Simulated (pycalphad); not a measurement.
Computed with pycalphad from the COST 507 light-alloy database (1999), at 1 atm. These are 1990s assessments: newer ones move some temperatures and phases. Kinetics are ignored, which matters at the lower temperatures.

# Al-0.04699Li-29.71Cu (wt.%): equilibrium cooling sequence

```
T (K)               phases above                  phases below
-----  -------------------------  ----------------------------
837.6                     liquid                  fcc + liquid
820.0               fcc + liquid     ALCU_THETA + fcc + liquid
818.5  ALCU_THETA + fcc + liquid              ALCU_THETA + fcc
600.0           ALCU_THETA + fcc  ALCULI_TB + ALCU_THETA + fcc
```

Changes were sought between steps of 20 K, so a narrower field can be missed.

Database names, with the compositions (at.%) that they take in these runs: ALCU_THETA: Al 67 Cu 32; ALCULI_TB: Al 60 Cu 32 Li 8.
